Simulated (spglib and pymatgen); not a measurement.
Given:

```
CELL_PARAMETERS angstrom
      5.18101     0.00000     0.00000
      0.00000     6.34068     0.00000
      0.00000     0.00000     4.74236
ATOMIC_POSITIONS crystal
  Li 0.59687 0.38691 0.99944
  Li 0.40313 0.61309 0.49944
  Li 0.90313 0.38691 0.49944
  Li 0.09687 0.61309 0.99944
  Si 0.41914 0.12081 0.51092
  Si 0.58086 0.87919 0.01092
  Si 0.08086 0.12081 0.01092
  Si 0.91914 0.87919 0.51092
  N  0.39129 0.08565 0.14690
  N  0.60871 0.91435 0.64690
  N  0.10871 0.08565 0.64690
  N  0.89129 0.91435 0.14690
  O  0.04044 0.65518 0.59274
  O  0.95956 0.34482 0.09274
  O  0.45956 0.65518 0.09274
  O  0.54044 0.34482 0.59274
```

Q: Reduce this cell to its standard setting and name the space group.

A: Orthorhombic, point group mm2, Pearson symbol oP16; the primitive cell holds 16 atoms. Sites, in one of the equivalent choices of origin:

Space group Pca2₁ (No. 29); a = 5.181 Å, b = 6.341 Å, c = 4.742 Å, α = β = γ = 90.00°

```json
[
 {"atom": "Li", "site": "4a", "symmetry": "1", "x": "0.4031", "y": "0.6131", "z": "0.4994"},
 {"atom": "Si", "site": "4a", "symmetry": "1", "x": "0.0809", "y": "0.1208", "z": "0.0109"},
 {"atom": "N", "site": "4a", "symmetry": "1", "x": "0.3913", "y": "0.0856", "z": "0.1469"},
 {"atom": "O", "site": "4a", "symmetry": "1", "x": "0.4596", "y": "0.6552", "z": "0.0927"}
]
```

Structure: Materials Project mp-6015, relaxed with DFT. Worked out with spglib and pymatgen to 0.01 Å.
